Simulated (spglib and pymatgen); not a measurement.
Space group P-6m2 (No. 187); a = b = 5.1831 Å, c = 4.0348 Å, α = β = 90.00°, γ = 120.00°

| atom | site | symmetry | x | y | z |
|---|---|---|---|---|---|
| Tb | 1a | -6m2 | 0.0000 | 0.0000 | 0.0000 |
| Al | 1c | -6m2 | 0.3333 | 0.6667 | 0.0000 |
| Cu | 1e | -6m2 | 0.6667 | 0.3333 | 0.0000 |
| Cu | 3k | mm2 | 0.5010 | 0.0021 | 0.5000 |

Q: What layers does a cut along (110) meet, and what is the surface unit cell?

A: Surface mesh 4.035 Å × 8.977 Å, angle 90.0°, area 36.22 Å². The stacking repeats (up to a lateral shift) every 2.592 Å. Layers (atoms within 0.1 Å grouped), per mesh:

```csv
layer,height (Å),atoms,gap to next (Å)
1,0.01,Cu2,1.30
2,1.30,Tb Al Cu2,1.30
```

The structure is the DFT-relaxed one (GGA, GGA+U or r2SCAN) of Materials Project entry mp-1217579. By spglib and pymatgen, symprec 0.01 Å.
